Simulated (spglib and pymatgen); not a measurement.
**SmSi3Ni: a form to analyse**

```cif
data_Ni4Si12Sm4
_chemical_formula_sum 'Sm4 Si12 Ni4'
_space_group_name_H-M_alt 'Cmmm'
_space_group_IT_number 65
_space_group_name_Hall '-C 2 2'
_cell_length_a 3.95688
_cell_length_b 21.10600
_cell_length_c 4.01565
_cell_angle_alpha 90.000
_cell_angle_beta 90.000
_cell_angle_gamma 90.000
loop_
_space_group_symop_operation_xyz
  'x, y, z'
  '-x, -y, -z'
  '-x, -y, z'
  'x, y, -z'
  'x, -y, -z'
  '-x, y, z'
  '-x, y, -z'
  'x, -y, z'
  'x+1/2, y+1/2, z'
  '-x+1/2, -y+1/2, -z'
  '-x+1/2, -y+1/2, z'
  'x+1/2, y+1/2, -z'
  'x+1/2, -y+1/2, -z'
  '-x+1/2, y+1/2, z'
  '-x+1/2, y+1/2, -z'
  'x+1/2, -y+1/2, z'
loop_
_atom_site_label
_atom_site_type_symbol
_atom_site_symmetry_multiplicity
_atom_site_Wyckoff_symbol
_atom_site_fract_x
_atom_site_fract_y
_atom_site_fract_z
_atom_site_occupancy
Sm1 Sm 4 i 0.00000 0.16845 0.00000 1
Si1 Si 4 j 0.50000 0.44417 0.50000 1
Si2 Si 4 j 0.50000 0.21722 0.50000 1
Si3 Si 4 i 0.00000 0.44413 0.00000 1
Ni1 Ni 4 j 0.50000 0.10841 0.50000 1
```

Question: List the strongest reflections for Co Kα radiation (λ = 1.79026 Å).

Answer: Simulated powder pattern, Co Kα, λ = 1.79026 Å (kinematic, ideal powder, no thermal factors, no anomalous dispersion; the 30 strongest lines at most, above 1 %, up to 2θ = 90°):

```csv
2θ (°),I/Imax (%),hkl
9.73,25,(020)
19.53,28,(040)
25.76,4.1,(001)
27.60,10,(021)
29.48,5.3,(060)
30.09,22,(130)
36.13,19,(150)
37.38,14,(111)
39.55,40,(061)
39.67,4.9,(080)
40.01,100,(131)
43.83,6.1,(170)
44.90,4.2,(151)
47.90,9.8,(081)
51.54,6.8,(171)
52.68,26,(190)
52.95,20,(002)
53.80,19,(200)
56.98,3.6,(042)
57.26,5.9,(0 10 1)
57.79,3.4,(240)
62.11,6.1,(132)
65.78,6.8,(152)
67.51,8.0,(0 12 1)
68.72,7.4,(1 11 1)
68.79,16,(261)
74.87,5.3,(281)
77.95,17,(192)
78.87,13,(202)
82.45,4.2,(2 10 1)
```

Structure: Materials Project mp-10283, relaxed with DFT. Analysis: spglib and pymatgen, 0.01 Å.
